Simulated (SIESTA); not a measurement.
# SIESTA run on Hf2N2O (P1, 10 atoms in the cell): self-consistent single point

Method of the run: LDA PW92, numerical atomic orbitals DZP, PseudoDojo LDA standard norm-conserving potentials (rewritten from UPF to PSML) in SIESTA.

Input as run:

```
# files in the folder: Hf.psml N.psml O.psml (PseudoDojo LDA standard)
SystemName  Hf2N2O
SystemLabel hf2n2o

NumberOfAtoms                10
NumberOfSpecies              3
%block ChemicalSpeciesLabel
  1 72 Hf
  2 7 N
  3 8 O
%endblock ChemicalSpeciesLabel
LatticeConstant              4.273120 Ang
%block LatticeVectors
     1.000000000    0.000000000    0.000000000
     0.000000000    0.804349047    0.000000000
    -0.357794539    0.000000000    1.999308000
%endblock LatticeVectors
AtomicCoordinatesFormat      Ang
%block AtomicCoordinatesAndAtomicSpecies
    -0.464283283    2.600082278    7.557507748  1
     3.198493872    0.787809670    0.845366396  1
     1.101184867    2.649473118    2.831636977  1
     1.404753418    0.814522655    5.787843564  1
    -0.400825637    0.752225580    6.439499561  2
     3.156208466    2.500740355    2.195136764  2
     1.116183118    0.933895881    0.773722425  2
     1.768440651    2.647733956    7.727578882  2
     2.138417102    2.568849532    4.787425125  3
     0.702538228    0.930066974    3.770689015  3
%endblock AtomicCoordinatesAndAtomicSpecies

XC.functional                LDA
XC.authors                   PW92
PAO.BasisSize                DZP
PAO.EnergyShift              0.01 Ry
MeshCutoff                   300 Ry
%block kgrid.MonkhorstPack
    4   0   0  0.0
    0   5   0  0.0
    0   0   2  0.0
%endblock kgrid.MonkhorstPack
OccupationFunction           FD
ElectronicTemperature        0.05 eV

MaxSCFIterations             150
SCF.Mixer.Method             Broyden
SCF.Mixer.Weight             0.1
SCF.Mixer.History            6
SCF.DM.Tolerance             1.0E-04
Diag.ParallelOverK           true
WriteForces                  true
```

Output, abridged:

```
reinit: Reading from file input.fdf

reinit: System Name: Hf2N2O
reinit: System Label: hf2n2o

coor:   Atomic-coordinates input format  =     Cartesian coordinates
coor:                                          (in Angstroms)

siesta: Atomic coordinates (Bohr) and species
siesta:     -0.87737   4.91344  14.28162  1        1
siesta:      6.04428   1.48874   1.59751  1        2
siesta:      2.08094   5.00678   5.35102  1        3
siesta:      2.65460   1.53922  10.93744  1        4
siesta:     -0.75745   1.42150  12.16889  2        5
siesta:      5.96437   4.72571   4.14821  2        6
siesta:      2.10928   1.76481   1.46212  2        7
siesta:      3.34187   5.00349  14.60301  2        8
siesta:      4.04102   4.85442   9.04692  3        9
siesta:      1.32760   1.75757   7.12557  3       10

siesta: System type = bulk

initatomlists: Number of atoms, orbitals, and projectors:     10   154   186

siesta: ******************** Simulation parameters ****************************
redata: Spin configuration                          = none
redata: Time-Reversal Symmetry                      = T
redata: Number of Atomic Species                    =        3
redata: Mesh Cutoff                                 =   300.0000 Ry
redata: Net charge of the system                    =     0.0000 |e|
redata: Min. number of SCF Iter                     =        0
redata: Max. number of SCF Iter                     =      150
redata: SCF convergence failure will abort job
redata: SCF mix quantity                            = Hamiltonian
redata: Mix DM or H after convergence               =   F
redata: Recompute H after scf cycle                 =   F
redata: Mix DM in first SCF step                    =   T
redata: No kicks to SCF
redata: DM Mixing Weight for Kicks                  =     0.5000
redata: Require Harris convergence for SCF          =   F
redata: Harris energy tolerance for SCF             =     0.000100 eV
   [... lines left out ...]
diag: Parallel distribution                         =     1 x     1
diag: Used triangular part                          = Lower
diag: Absolute tolerance                            =  0.100E-15
diag: Orthogonalization factor                      =  0.100E-05
diag: Memory factor                                 =  1.0000

superc: Internal auxiliary supercell:     5 x     5 x     3  =      75
superc: Number of atoms, orbitals, and projectors:    750  11550  13950

                        Single-point calculation

superc: Internal auxiliary supercell:     5 x     5 x     3  =      75
superc: Number of atoms, orbitals, and projectors:    750  11550  13950

outcell: Unit cell vectors (Ang):
        4.273120    0.000000    0.000000
        0.000000    3.437080    0.000000
       -1.528899    0.000000    8.543283

outcell: Cell vector modules (Ang)   :    4.273120    3.437080    8.679010
outcell: Cell angles (23,13,12) (deg):     90.0000    100.1462     90.0000
outcell: Cell volume (Ang**3)        :    125.4757
new_DM -- step:     1
Initializing Density Matrix...

Attempting to read DM from file... Failed...
DM filled with atomic data:

InitMesh: MESH = 48 x 36 x 90 = 155520
InitMesh: Mesh cutoff (required, used) =   300.000   303.199 Ry

stepf: Fermi-Dirac step function
        iscf     Eharris(eV)        E_KS(eV)     FreeEng(eV)     dDmax    Ef(eV) dHmax(eV)
   scf:    1    -8099.597388    -8155.006180    -8155.006180  1.648069 -4.454373 12.866170
   scf:    2    -8181.490681    -8169.174374    -8169.174374  0.092370 -5.254609  8.261872
   scf:    3    -8184.297736    -8182.088971    -8182.088972  0.232153 -4.525173  3.268788
   scf:    4    -8181.052105    -8181.622954    -8181.622957  0.024263 -4.464420  3.670126
   scf:    5    -8180.681449    -8182.088859    -8182.088859  0.137642 -4.600403  2.426914
   scf:    6    -8182.737198    -8182.459822    -8182.459822  0.038159 -4.635445  1.408323
   [... 5 lines left out ...]
   scf:   12    -8182.601249    -8182.601228    -8182.601228  0.000918 -4.716127  0.006299
   scf:   13    -8182.601237    -8182.601232    -8182.601233  0.000282 -4.715638  0.007010
   scf:   14    -8182.601241    -8182.601237    -8182.601237  0.000260 -4.714723  0.004249
   scf:   15    -8182.601240    -8182.601238    -8182.601239  0.000224 -4.713862  0.001241
   scf:   16    -8182.601239    -8182.601238    -8182.601239  0.000042 -4.713744  0.000581
SCF Convergence by DM+H criterion
max |DM_out - DM_in|         :     0.0000417480
max |H_out - H_in|      (eV) :     0.0005811061
SCF cycle converged after 16 iterations

Using DM_out to compute the final energy and forces

siesta: E_KS(eV) =            -8182.6012

siesta: E_KS - E_eggbox =     -8182.6012

siesta: Atomic forces (eV/Ang):
     1   -0.174314   -1.841404    2.406195
     2    0.430974    0.279020    1.590374
     3    0.573935   -0.581258    0.177502
     4    5.467823    0.317036   -3.140817
     5   -1.983860    2.189037   -0.469657
     6    0.401046    0.993050   -1.555229
     7   -0.707221   -0.701993   -0.139982
     8   -1.883959   -0.270585   -0.455405
     9   -1.720298    0.263147    1.526589
    10   -0.396498   -0.639962    0.066693
   Tot    0.007628    0.006088    0.006264
   Max    5.467823
   Res    1.590090    sqrt( Sum f_i^2 / 3N )
   Max    5.467823    constrained

Stress tensor Voigt[x,y,z,yz,xz,xy] (kbar):       19.85      102.91       97.35       17.72       41.71      -14.90
(Free)E + p*V (eV/cell)    -8188.3473
Target enthalpy (eV/cell)    -8182.6012

siesta: Program's energy decomposition (eV):
siesta: Ebs     =     -1910.736164
siesta: Eions   =     10664.447739
siesta: Ena     =      1542.948322
siesta: Ekin    =      2945.708853
siesta: Enl     =        17.924560
siesta: Eso     =         0.000000
siesta: Edftu   =         0.000000
siesta: DEna    =        63.398367
siesta: DUscf   =         6.564249
siesta: DUext   =         0.000000
siesta: Ex      =     -1894.563224
siesta: Ec      =      -200.134627
siesta: Exc     =     -2094.697851
siesta: Eharris =     -8182.601239
siesta: Etot    =     -8182.601238
siesta: FreeEng =     -8182.601239

siesta: Atomic forces (eV/Ang):
siesta:      1   -0.174314   -1.841404    2.406195
siesta:      2    0.430974    0.279020    1.590374
siesta:      3    0.573935   -0.581258    0.177502
siesta:      4    5.467823    0.317036   -3.140817
siesta:      5   -1.983860    2.189037   -0.469657
siesta:      6    0.401046    0.993050   -1.555229
siesta:      7   -0.707221   -0.701993   -0.139982
siesta:      8   -1.883959   -0.270585   -0.455405
siesta:      9   -1.720298    0.263147    1.526589
siesta:     10   -0.396498   -0.639962    0.066693
siesta: ----------------------------------------
siesta:    Tot    0.007628    0.006088    0.006264

siesta: Stress tensor (static) (eV/Ang**3):
siesta:     0.012389   -0.009303    0.026036
siesta:    -0.009303    0.064230    0.011062
siesta:     0.026036    0.011062    0.060763

siesta: Cell volume =        125.475670 Ang**3

siesta: Pressure (static):
siesta:                Solid            Molecule  Units
siesta:          -0.00049876         -0.00050002  Ry/Bohr**3
siesta:          -0.04579389         -0.04591016  eV/Ang**3
siesta:         -73.36990697        -73.55617876  kBar
```

The run converged in 16 iterations.

The starting cell comes from a database of computed structures (which also holds hypothetical and non-ambient phases and stackings), without a prior relaxation at this level. Its atoms were displaced at random from the sites of space group no. 11. Values carry the incompleteness of an atom-centred basis. With a pressure of about -7 GPa the cell is away from its equilibrium volume at this level. Forces in this geometry exceed 1 eV/Å.

Cost on one core of a shared machine: roughly 70 s.
